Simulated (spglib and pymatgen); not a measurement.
# Dy(MnSn)$_{6}$: a form to analyse

Given:

```cif
data_DyMn6Sn6
_chemical_formula_sum 'Dy1 Mn6 Sn6'
_space_group_name_H-M_alt 'P 1'
_space_group_IT_number 1
_cell_length_a 5.68434
_cell_length_b 5.68434
_cell_length_c 9.16796
_cell_angle_alpha 90.000
_cell_angle_beta 90.000
_cell_angle_gamma 120.000
loop_
_space_group_symop_operation_xyz
  'x, y, z'
loop_
_atom_site_label
_atom_site_type_symbol
_atom_site_fract_x
_atom_site_fract_y
_atom_site_fract_z
_atom_site_occupancy
Dy1 Dy 0.00000 0.00000 0.00000 1
Mn1 Mn 0.50000 0.00000 0.75332 1
Mn2 Mn 0.50000 0.00000 0.24668 1
Mn3 Mn 0.50000 0.50000 0.75332 1
Mn4 Mn 0.50000 0.50000 0.24668 1
Mn5 Mn 0.00000 0.50000 0.75332 1
Mn6 Mn 0.00000 0.50000 0.24668 1
Sn1 Sn 0.33333 0.66667 0.00000 1
Sn2 Sn 0.66667 0.33333 0.00000 1
Sn3 Sn 0.33333 0.66667 0.50000 1
Sn4 Sn 0.66667 0.33333 0.50000 1
Sn5 Sn 0.00000 0.00000 0.66458 1
Sn6 Sn 0.00000 0.00000 0.33542 1
```

Find the space group, the conventional cell and the occupied Wyckoff positions.

Hexagonal, point group 6/mmm, Pearson symbol hP13; the primitive cell holds 13 atoms. Sites, in one of the equivalent choices of origin:

Space group P6/mmm (No. 191); a = b = 5.6843 Å, c = 9.1680 Å, α = β = 90.00°, γ = 120.00°

```
atom  site  symmetry       x       y       z
----  ----  --------  ------  ------  ------
Dy      1a     6/mmm  0.0000  0.0000  0.0000
Mn      6i       2mm  0.5000  0.5000  0.2467
Sn      2c      -6m2  0.3333  0.6667  0.0000
Sn      2d      -6m2  0.3333  0.6667  0.5000
Sn      2e       6mm  0.0000  0.0000  0.3354
```

Structure: Materials Project mp-1105051, relaxed with DFT. (spglib and pymatgen; tolerance 0.01 Å.)
